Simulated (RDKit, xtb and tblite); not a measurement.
Internal rotation in SMILES C=CC[SiH2][SiH3]. Scanned: dihedral C1–C2–C3–Si4 and dihedral C2–C3–Si4–Si5; all other coordinates were relaxed at GFN2-xTB. Points at φ and −φ are mirror images. Heavy atoms are numbered in the order of the SMILES C=CC[SiH2][SiH3], hydrogens after them in the order of the atoms that carry them; the mirror image has the same energies with the sign of each dihedral reversed.

- GFN2-xTB (xtb and tblite)
- MMFF94 // GFN2-xTB (RDKit)
- UFF // GFN2-xTB (RDKit)

Energies in kcal/mol at chosen points (x: dihedral C1–C2–C3–Si4 (°); y: dihedral C2–C3–Si4–Si5 (°)), relative to x = -60, y = -60:

```csv
method,"(-150, 150)","(180, 90)","(30, 30)","(120, -30)","(-30, 60)","(30, 0)","(-90, -90)"
GFN2-xTB,1.2,2.3,0.8,-0.8,0.8,2.6,-0.4
MMFF94,-1.3,0.0,5.7,-1.0,5.2,8.4,-0.9
UFF,2.3,1.0,6.2,2.0,6.6,10.3,1.4
```

MMFF94 has few fitted parameters for silicon.
